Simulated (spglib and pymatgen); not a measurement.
GdCl3: one structure

```cif
data_Cl6Gd2
_chemical_formula_sum 'Gd2 Cl6'
_space_group_name_H-M_alt 'P63/m'
_space_group_IT_number 176
_space_group_name_Hall '-P 6c'
_cell_length_a 7.45832
_cell_length_b 7.45832
_cell_length_c 4.07490
_cell_angle_alpha 90.000
_cell_angle_beta 90.000
_cell_angle_gamma 120.000
loop_
_atom_site_label
_atom_site_type_symbol
_atom_site_symmetry_multiplicity
_atom_site_Wyckoff_symbol
_atom_site_fract_x
_atom_site_fract_y
_atom_site_fract_z
_atom_site_occupancy
Gd1 Gd 2 c 0.33333 0.66667 0.25000 1
Cl1 Cl 6 h 0.39179 0.30222 0.25000 1
```

Treat the ions as point charges Gd +3, Cl -1: what are the Madelung potentials and the lattice sum per formula unit?

Ewald energy -46.45 eV per GdCl3 (-4482 kJ/mol). Potentials: Gd (2c) -21.68 V, Cl (6h) 9.29 V (zero of potential: the cell average). This is the point-charge term alone, without repulsion, polarisation or covalency.

The structure is the DFT-relaxed one (GGA, GGA+U or r2SCAN) of Materials Project entry mp-23265. By spglib and pymatgen, symprec 0.01 Å.
